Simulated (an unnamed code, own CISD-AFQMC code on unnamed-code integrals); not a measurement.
H2BO, SMILES `[BH-]O` (lower singlet; H–B–O–H torsion 0°) (charge -1, multiplicity 1). This singlet lies 0.66 eV below the relaxed triplet at the level B3LYP/aug-cc-pVTZ // PBE0-D3(BJ)/def2-TZVPD (unnamed code).

Z-matrix (Å, degrees):
```
B
O 1 1.4006
H 2 0.9718 1 113.43
H 1 1.2625 2 108.43 3 0.00
```
Charge -1, spin multiplicity 1.

Frozen-core correlation energies in aug-cc-pVDZ at a geometry from PBE0-D3(BJ)/def2-TZVPD, on an HF energy of -100.65039 Ha (<S^2> = 0.00, restricted and unstable towards unrestricted orbitals). Wave-function levels are from the unnamed code, the walk from an own CISD-AFQMC code on the unnamed code integrals (time step 0.005/Ha, trial state from CCSD amplitudes, largest double 0.07).

```
level     correlation energy (mHa)
--------  ------------------------
MP2                         -306.2
CCSD                        -326.9
CCSD(T)                     -337.9
CCSDT(Q)                    -339.6
```

Problem. What correlation energy does phaseless AFQMC give, and where does it lie among these levels?

Solution. -339.3 ± 0.4 mHa (one standard error). AFQMC minus each level: MP2 -33.1 mHa, CCSD -12.4 mHa, CCSD(T) -1.4 mHa, CCSDT(Q) +0.3 mHa.
